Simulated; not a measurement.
# Ba3PN (model cell, started as antiperovskite): following an unstable mode

Aim: this structure of Ba3PN (model cell, started as antiperovskite) is to be tested for unstable modes, and one is followed downhill.

Method: DFT PBEsol, scalar-relativistic, plane waves, PAW; PAW set soft_1.

Most raw output is cut from this account.

The structure was built from a prototype and need not be the compound's stable phase.

### Step 1. The structure

It takes space group Pm-3m (No. 221, cubic). Conventional cell: a = 5.312 Å, b = 5.312 Å, c = 5.312 Å, α = 90.00°, β = 90.00°, γ = 90.00°. Nearest to P lie 12 Ba at 3.76 Å. N has 6 Ba at 2.66 Å nearest. Nearest to Ba lie 2 N at 2.66 Å and 8 Ba at 3.76 Å and 4 P at 3.76 Å. Farther neighbours and most contacts between anions are not listed.

### Step 2. Phonons on a q mesh

The cell comes from relaxations at this level that are not shown. Stability and thermal properties need the whole zone. Linear response on a 2×2×2 q mesh gives force constants as far as a supercell of that size would.

The input, input.yaml:

```yaml
crystal:
  lattice:
    - [5.3115276496, 0.0, 0.0]
    - [0.0, 5.3115276496, 0.0]
    - [0.0, 0.0, 5.3115276496]
  atoms:
    - { symbol: P, position: [0.0, 0.0, 0.0] }
    - { symbol: "N", position: [0.5, 0.5, 0.5] }
    - { symbol: Ba, position: [0.5, 0.5, 0.0] }
    - { symbol: Ba, position: [0.5, 0.0, 0.5] }
    - { symbol: Ba, position: [0.0, 0.5, 0.5] }
kpoints:
  mp_grid: { grid: [8, 8, 8] }
hamiltonian:
  xc: pbesol
  pseudopotentials: { kind: paw, paw: { folder: soft_1 }, xc_functional: pbe }
scf:
  occupations: { method: methfessel_paxton, width: 0.2 }
output:
  eigenvalues: true
phonons:
  method: dfpt
  qmesh: [2, 2, 2]
  temperatures: { t_max: 1000, t_step: 50 }
  qpath:
    path:
      - [[0.0, 0.0, 0.0], [0.0, 0.5, 0.0], [0.5, 0.5, 0.0], [0.0, 0.0, 0.0], [0.5, 0.5, 0.5], [0.0, 0.5, 0.0]]
      - [[0.5, 0.5, 0.5], [0.5, 0.5, 0.0]]
    npoints: 10
```

Run with:

```
$ dft run input.yaml --threads 4 --pin off --max-ram 16384MiB --backend cpu --events-out ev --progress --plain --runs-dir out
```

Run time: 4 min. Hardware: 4 threads of Arm Neoverse V2, shared host; peak memory 1.6 GiB.

This step gave:

| Item | Value |
| --- | --- |
| volume per atom | 29.97 Å³ |
| gap on the k-mesh | 0 eV |
| sum-rule residual before enforcement | 3.70e-5 eV/Å² |
| lowest frequency on the path | -226.6 cm⁻¹ |
| point group | m-3m |
| highest frequency on the path or at a solved wavevector | 375.9 cm⁻¹ |
| highest optical mode at the zone centre (no LO-TO term) | 124.5 cm⁻¹ |
| lowest optical zone-centre mode | -226.6 cm⁻¹ |
| lowest mode on the q mesh (acoustic modes at Γ apart) | -226.6 cm⁻¹ |

Frequencies (cm⁻¹) solved at each irreducible wavevector; negative means imaginary. Frequencies by wavevector, by row:

```
q in reciprocal lattice units  star  mode 1  mode 2  mode 3  mode 4  mode 13  mode 14  mode 15
                        0 0 0     1  -226.6  -226.6  -226.6   -59.3    124.5    124.5    124.5
                     0 0 -0.5     3  -118.3  -118.3   -31.5    10.2    113.2    162.1    353.6
                  0 -0.5 -0.5     3   -52.8   -30.3   -30.3    25.8    161.9    351.8    351.8
               -0.5 -0.5 -0.5     1   -52.7   -52.7   -52.7    33.5    375.9    375.9    375.9
```

Interpolated from a 2×2×2 q mesh. The phonon branches at the labelled points (cm⁻¹):

```
    point  branch 1  branch 2  branch 3  branch 4  branch 12  branch 13  branch 14  branch 15
        Γ      -227      -227      -227       -59         34        124        124        124
  halfway      -179      -179       -49       -49        120        120        138        196
        X      -118      -118       -32        10        113        113        162        354
  halfway       -60       -51       -45        21        125        154        245        352
        M       -53       -30       -30        26        152        162        352        352
  halfway      -123       -55       -40       -38        119        143        220        224
        Γ      -227      -227      -227       -59         34        124        124        124
  halfway       -55       -41       -41        26        152        243        243        246
        R       -53       -53       -53        34        179        376        376        376
  halfway       -53       -46       -32        11        162        263        268        358
        X      -118      -118       -32        10        113        113        162        354
jump to R       -53       -53       -53        34        179        376        376        376
  halfway       -53       -44       -44        34        171        286        364        364
        M       -53       -30       -30        26        152        162        352        352
```

Symmetry leaves 4 wavevectors to solve. The lowest mode among them, the acoustic zeros apart, lies at Γ and is imaginary, 226.6i cm⁻¹, so the energy falls along it.

### Step 3. The mode frozen in, largest atomic shift 0 Å

The mode followed lies at q = (0, 0, -0.5) with frequency 118.3i cm⁻¹ and is 2-fold degenerate, one of the unstable modes though not the softest. At small amplitude the distorted cell has space group no. 51 by a symmetry search on the positions. The undistorted cell that holds it gives the zero of energy on the same k mesh.

System of this step: Ba3PN (model cell, started as antiperovskite). It takes space group Pm-3m (No. 221, cubic). The conventional cell has a = 5.312 Å, b = 5.312 Å, c = 5.312 Å, α = 90.00°, β = 90.00°, γ = 90.00°. P has 12 Ba at 3.76 Å nearest. Nearest to N lie 6 Ba at 2.66 Å. Nearest to Ba lie 2 N at 2.66 Å and 4 P at 3.76 Å and 8 Ba at 3.76 Å. Nearest to Ba lie 2 N at 2.66 Å and 4 P at 3.76 Å and 8 Ba at 3.76 Å. Farther neighbours and most contacts between anions are not listed.

The input, input.yaml:

```yaml
crystal:
  lattice:
    - [5.3115276496, 0.0, 0.0]
    - [0.0, 5.3115276496, 0.0]
    - [0.0, 0.0, 10.6230552991]
  atoms:
    - { symbol: P, position: [0.0, 0.0, 0.0] }
    - { symbol: P, position: [0.0, 0.0, 0.5] }
    - { symbol: "N", position: [0.5, 0.5, 0.25] }
    - { symbol: "N", position: [0.5, 0.5, 0.75] }
    - { symbol: Ba, position: [0.5, 0.5, 0.5] }
    - { symbol: Ba, position: [0.5, 0.5, 0.0] }
    - { symbol: Ba, position: [0.5, 0.0, 0.25] }
    - { symbol: Ba, position: [0.5, 0.0, 0.75] }
    - { symbol: Ba, position: [0.0, 0.5, 0.25] }
    - { symbol: Ba, position: [0.0, 0.5, 0.75] }
kpoints:
  mp_grid: { grid: [8, 8, 4] }
hamiltonian:
  xc: pbesol
  pseudopotentials: { kind: paw, paw: { folder: soft_1 }, xc_functional: pbe }
scf:
  occupations: { method: methfessel_paxton, width: 0.2 }
output:
  forces: true
  stress: true
  eigenvalues: true
```

Wall time 10 s (4 threads); peak memory 0.98 GiB.

Numbers from this step:

* pressure: -0.009457 GPa
* energy from the undistorted cell: 0 meV/atom

The run ends at a pressure of -0.01 GPa.

### Step 4. The mode frozen in, largest atomic shift 0.14 Å

The atoms are moved along the unstable eigenvector, the largest shift by 0.14 Å, with the cell fixed.

input.yaml, the sections that differ from step 3:

```yaml
crystal:
  lattice:
    - [5.3115276496, 0.0, 0.0]
    - [0.0, 5.3115276496, 0.0]
    - [0.0, 0.0, 10.6230552991]
  atoms:
    - { symbol: P, position: [0.0, 0.0, 0.0] }
    - { symbol: P, position: [0.0, 0.0, 0.5] }
    - { symbol: "N", position: [0.5, 0.5263577655, 0.25] }
    - { symbol: "N", position: [0.5, 0.4736422345, 0.75] }
    - { symbol: Ba, position: [0.5, 0.5, 0.5] }
    - { symbol: Ba, position: [0.5, 0.5, 0.0] }
    - { symbol: Ba, position: [0.5, -0.0009355886, 0.25] }
    - { symbol: Ba, position: [0.5, 0.0009355886, 0.75] }
    - { symbol: Ba, position: [0.0, 0.4945628893, 0.25] }
    - { symbol: Ba, position: [0.0, 0.5054371107, 0.75] }
# kpoints, hamiltonian, scf, output: as in step 3
```

It took 17 s on 4 threads; peak memory 1.2 GiB; 66 s of CPU time.

This step gave:

| Property | Result |
| --- | --- |
| pressure | -0.07569 GPa |
| energy from the undistorted cell | -0.896 meV/atom |

The energy, extrapolated to zero smearing, is -0.90 meV/atom against the undistorted cell.

The run ends at a pressure of -0.08 GPa, with forces up to 0.13 eV/Å.

### Step 5. Energy along the mode, all amplitudes (two of the runs are shown above)

An imaginary frequency means negative curvature, so the energy should fall and then rise again as anharmonic terms take over.

Numbers from this step:

```
depth at the lowest point sampled  : 0.896 meV/atom
largest atomic shift at that point : 0.14 Å
```

Table of energy from the parent by largest atomic shift:

```
largest atomic shift (Å)  energy from the parent (meV/atom)
                   0.000                                  0
                   0.040                             -0.162
                   0.080                             -0.551
                   0.140                             -0.896
                   0.220                               1.31
                   0.320                               12.8
```

Displacement at unit largest shift by atom:

```
atom  x (Å)  y (Å)  z (Å)  size
  P1   0.00   0.00   0.00  0.00
  P2   0.00   0.00   0.00  0.00
  N3   0.00   1.00   0.00  1.00
  N4   0.00  -1.00   0.00  1.00
 Ba5   0.00   0.00   0.00  0.00
 Ba6   0.00   0.00   0.00  0.00
 Ba7   0.00  -0.04   0.00  0.04
 Ba8   0.00   0.04   0.00  0.04
 Ba9   0.00  -0.21   0.00  0.21
Ba10   0.00   0.21   0.00  0.21
```

The lowest of the steps tried is at 0.14 Å, 0.896 meV/atom below the parent; the bottom of the well need not coincide with a step.

### Step 6. Relaxing from the distorted cell

Starting from the lowest point found, all atoms and the cell are let go, so that strain and other modes of the same symmetry can join in.

input.yaml, as its differences from that of step 4:

```diff
@@ -27 +27,6 @@
   eigenvalues: true
+relax:
+  adjacent_minimum: "off"
+  f_tol: 0.002
+  max_steps: 120
+  cell: { stress_tol: 0.03 }
```

It took 3.6 min on 4 threads; peak memory 1.3 GiB.

Relaxation path:

```
step  energy less that of the first step (eV)  largest force component (eV/Å)  pressure (GPa)  volume (Å³)
   1                                   0.0000                          0.1321           -0.08       299.70
   2                                  -0.0338                          0.1512           -0.07       298.62
   3                                  -0.1073                          0.2295           -0.05       297.14
   4                                  -0.1688                          0.2936           -0.03       295.64
   5                                  -0.1913                          0.2102            0.01       294.87
   6                                  -0.2047                          0.1337           -0.08       295.51
   7                                  -0.2117                          0.0523            0.00       295.22
   8                                  -0.2123                          0.0664           -0.02       295.14
   9                                  -0.2125                          0.0940            0.09       294.95
  10                                  -0.2138                          0.0034           -0.05       295.52
  11                                  -0.2140                          0.0029           -0.01       295.25
  12                                  -0.2140                          0.0003            0.00       295.19
 13*                                  -0.2146                          0.0005            0.00       295.19
```

Relaxation steps marked * repeat the geometry before them on a plane-wave basis chosen anew for their cell, so energy and pressure can jump there.

Forces are held to the 8 operations that the run works with; a distortion that breaks them can't arise in this run.

```
     cell as run  before   after  change
           a (Å)   5.312   5.011  -5.7 %
           b (Å)   5.312   5.497  +3.5 %
           c (Å)  10.623  10.716  +0.9 %
volume (Å³/atom)   29.97   29.52  -1.5 %
```

The atoms that moved most (Å, as changes of fractional coordinates times the final cell):

```
atom     dx      dy     dz  length
 Ba9  0.000  -0.650  0.000   0.650
Ba10  0.000   0.650  0.000   0.650
 Ba7  0.000  -0.271  0.000   0.271
 Ba8  0.000   0.271  0.000   0.271
  N3  0.000  -0.166  0.000   0.166
  N4  0.000   0.166  0.000   0.166
```

This step gave:

```
pressure        : -2.11e-4 GPa
volume per atom : 29.52 Å³
```

The distorted start has space group Pmma; the relaxation ends in Pmma.

### Step 7. The new phase in its own primitive cell

The relaxed structure is symmetrised, reduced to its primitive cell and relaxed tightly, as its phonons need.

input.yaml, the sections that differ from step 6:

```yaml
crystal:
  lattice:
    - [10.7156427107, 0.0, 0.0]
    - [0.0, 5.011192739, 0.0]
    - [0.0, 0.0, 5.4971974452]
  atoms:
    - { symbol: P, position: [0.0, 0.0, 0.0] }
    - { symbol: P, position: [0.5, 0.0, 0.0] }
    - { symbol: "N", position: [0.25, 0.5, 0.4962488258] }
    - { symbol: "N", position: [0.75, 0.5, 0.5037511742] }
    - { symbol: Ba, position: [0.5, 0.5, 0.5] }
    - { symbol: Ba, position: [0.0, 0.5, 0.5] }
    - { symbol: Ba, position: [0.25, 0.5, 0.9498351756] }
    - { symbol: Ba, position: [0.75, 0.5, 0.0501648244] }
    - { symbol: Ba, position: [0.25, 0.0, 0.3764072266] }
    - { symbol: Ba, position: [0.75, 0.0, 0.6235927734] }
kpoints:
  mp_grid: { grid: [4, 8, 8] }
relax:
  adjacent_minimum: "off"
  f_tol: 0.001
  max_steps: 60
  cell: { stress_tol: 0.01 }
# hamiltonian, scf, output: as in step 6
```

Run time: 1.8 min. Hardware: 4 threads; peak memory 1.3 GiB; 7.2 min of CPU time.

Little changed from the start: no atom moved by 0.005 Å and no cell edge by 0.1 %.

Numbers from this step:

```yaml
pressure: -2.75e-4 GPa
```

The largest force component left is 0.035 meV/Å and the pressure is 0.000 GPa, within the tolerances set. The cell now holds 29.52 Å³/atom.

### Step 8. Modes of the new phase, k-mesh 4×8×8

A relaxed structure may still be a saddle point, so its zone-centre modes are computed. No field response is asked, since the mesh shows no gap.

input.yaml, the sections that differ from step 7:

```yaml
crystal:
  lattice:
    - [10.7172420006, 0.0, 0.0]
    - [0.0, 5.0067866141, 0.0]
    - [0.0, 0.0, 5.5009068115]
  atoms:
    - { symbol: P, position: [0.0, 0.0, 0.0] }
    - { symbol: P, position: [0.5, 0.0, 0.0] }
    - { symbol: "N", position: [0.25, 0.5, 0.4963254193] }
    - { symbol: "N", position: [0.75, 0.5, 0.5036745807] }
    - { symbol: Ba, position: [0.5, 0.5, 0.5] }
    - { symbol: Ba, position: [0.0, 0.5, 0.5] }
    - { symbol: Ba, position: [0.25, 0.5, 0.9495134827] }
    - { symbol: Ba, position: [0.75, 0.5, 0.0504865173] }
    - { symbol: Ba, position: [0.25, 0.0, 0.3758919901] }
    - { symbol: Ba, position: [0.75, 0.0, 0.6241080099] }
output:
  eigenvalues: true
phonons:
  method: dfpt
# kpoints, hamiltonian, scf: as in step 7
# relax: removed
```

Elapsed: 11 min, on 4 threads; peak memory 4.9 GiB.

This step gave:

- sum-rule residual before enforcement: 2.03e-5 eV/Å²
- point group: mmm
- highest optical mode at the zone centre (no LO-TO term): 359.1 cm⁻¹
- lowest optical zone-centre mode: -119.6 cm⁻¹

Patterns of degenerate modes are one choice out of their space. Modes at Γ, with each element's share of the kinetic energy (negative means imaginary):

```
mode  frequency (cm⁻¹)  symmetry  P %  N %  Ba %
   1            -119.6       B3u   14   75    11
   2             -59.6       B2u    3   10    87
   3             -50.6       B1u   14    5    81
   4             -40.6       B3u   10    0    90
   5               0.0  acoustic    7    3    90
   6               0.0  acoustic    7    3    90
   7               0.0  acoustic    7    3    90
   8              19.1        Au    2    0    98
   9              25.5       B3g    0    2    98
  10              43.5       B2g    0    0   100
  11              47.6       B3u    3    1    96
  12              47.7        Ag    0    3    97
  13              54.8       B2u   76    0    24
  14              66.9       B3u   73   20     7
  15              75.0       B1u   69    0    31
  16              85.0       B2g    0    1    99
  17              86.7        Au   98    0     2
  18             103.8       B2u   14   17    69
  19             109.3       B3g    0    5    95
  20             112.2       B1u   13    0    87
  21             121.5       B3u    6    1    93
  22             125.1        Ag    0    0   100
  23             133.3       B3u   87    0    13
  24             134.8       B1u   13    1    86
  25             184.9       B2u    0   69    31
  26             191.4       B1u   82    0    18
  27             237.3       B3g    0   93     7
  28             253.7       B1u    1   91     7
  29             294.2        Ag    0   97     3
  30             359.1       B2g    0   99     1
```

Displacements in mode 1 (-119.6 cm⁻¹), the largest set to 1:
```
P1   0.18  0.00 -0.23
P2   0.18  0.00  0.23
N3   1.00  0.00  0.00
N4   1.00  0.00  0.00
Ba5  0.00  0.00 -0.02
Ba6  0.00  0.00  0.02
Ba7 -0.12  0.00  0.00
Ba8 -0.12  0.00  0.00
Ba9 -0.03  0.00  0.00
Ba10-0.03  0.00  0.00
```

Displacements in mode 16 (85.0 cm⁻¹), the largest set to 1:
```
P1   0.00  0.00  0.00
P2   0.00  0.00  0.00
N3   0.31  0.00  0.00
N4  -0.31  0.00  0.00
Ba5  0.00  0.00  0.00
Ba6  0.00  0.00  0.00
Ba7  0.62  0.00  0.00
Ba8 -0.62  0.00  0.00
Ba9  1.00  0.00  0.00
Ba10-1.00  0.00  0.00
```

Before it was imposed, the acoustic sum rule was missed by 2.0e-5 eV/Å². Small misses are needed for a sound result but don't prove that mesh and cutoff are converged. The lowest optical mode is imaginary, 119.6i cm⁻¹, so the energy falls along it.

### Step 9. Outcome

- unstable mode of the parent: q = (0, 0, -0.5), 118i cm⁻¹
- depth at the lowest point sampled: 0.896 meV/atom
- largest atomic shift at that point: 0.14 Å
- space group reached (within 0.01 Å): Pmma
- energy gained over the parent (first relaxation, on the mesh of the frozen mode): 22.3 meV/atom
- volume per atom, phase reached: 29.5 Å³
- lowest optical zone-centre mode, phase reached: -120 cm⁻¹
- highest optical mode at the zone centre (no LO-TO term), phase reached: 359 cm⁻¹

What this shows: From this start the structure relaxes into Pmma, 22.3 meV/atom below the parent. At the parent's cell the well is 0.896 meV/atom deep on the steps tried, with its lowest point at a shift of 0.14 Å. Relaxing atoms and cell changes the gain by +21.43 meV/atom against the lowest step (energies at zero smearing). Most of the total comes from this relaxation. The frozen pattern makes up only 3 % of the final shifts of the atoms, so other modes or strain give most of the change. The new phase still has an imaginary mode at the zone centre of its cell, so it is a saddle point on the way to a lower structure. How so shallow a well moves with the k mesh was not tested. Of the 6 patterns followed to their end from this parent, this one ends 4.18 meV/atom above the lowest, P4mm. Each path keeps the symmetry of its pattern, so a lower phase may lie along a pattern not tried. With no gap, or one that is small against the smearing, the frequencies hang on the k mesh and the smearing, most of all near Kohn anomalies. Spin-orbit coupling is left out, which can matter for the heavy elements here. The PAW files were made for PBE and serve the other functionals too. The starting cell was built on a prototype and not taken from a measurement, so the phase need not exist.

[Logs are printed without paths, hosts, clocks, repeated set-up lines and the standing remarks that a program may print on its own settings, such as how far it seeks lower states.]

[Hosts, paths, dates, database ids (printed as entryN), source tags and the programs' standing remarks are cut or masked in the printed files.]
